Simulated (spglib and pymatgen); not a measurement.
## N₂: one structure

Here is the system:

```cif
data_N16
_chemical_formula_sum 'N16'
_space_group_name_H-M_alt 'P 1'
_space_group_IT_number 1
_cell_length_a 7.19721
_cell_length_b 7.19721
_cell_length_c 7.19721
_cell_angle_alpha 86.488
_cell_angle_beta 86.488
_cell_angle_gamma 86.488
loop_
_space_group_symop_operation_xyz
  'x, y, z'
loop_
_atom_site_label
_atom_site_type_symbol
_atom_site_fract_x
_atom_site_fract_y
_atom_site_fract_z
_atom_site_occupancy
N1 N 0.55862 0.04238 0.72084 1
N2 N 0.44138 0.95762 0.27916 1
N3 N 0.72084 0.55862 0.04238 1
N4 N 0.27916 0.44138 0.95762 1
N5 N 0.04238 0.72084 0.55862 1
N6 N 0.95762 0.27916 0.44138 1
N7 N 0.77916 0.45762 0.94138 1
N8 N 0.22084 0.54238 0.05862 1
N9 N 0.45762 0.94138 0.77916 1
N10 N 0.54238 0.05862 0.22084 1
N11 N 0.94138 0.77916 0.45762 1
N12 N 0.05862 0.22084 0.54238 1
N13 N 0.95814 0.95814 0.95814 1
N14 N 0.04186 0.04186 0.04186 1
N15 N 0.54186 0.54186 0.54186 1
N16 N 0.45814 0.45814 0.45814 1
```

Task: What is the symmetry of this crystal? Give space group, standard cell and sites.

Result: Trigonal, point group -3m, Pearson symbol hR16; the primitive cell holds 16 atoms. Sites, in one of the equivalent choices of origin:

Space group R-3c, hexagonal axes (No. 167); a = b = 9.8617 Å, c = 13.2075 Å, α = β = 90.00°, γ = 120.00°

```tsv
atom	site	symmetry	x	y	z
N	36f	1	0.0531	0.2684	0.2261
N	12c	3.	0.0000	0.0000	0.0419
```

The structure is the DFT-relaxed one (GGA, GGA+U or r2SCAN) of Materials Project entry mp-568584. (spglib and pymatgen; tolerance 0.01 Å.)
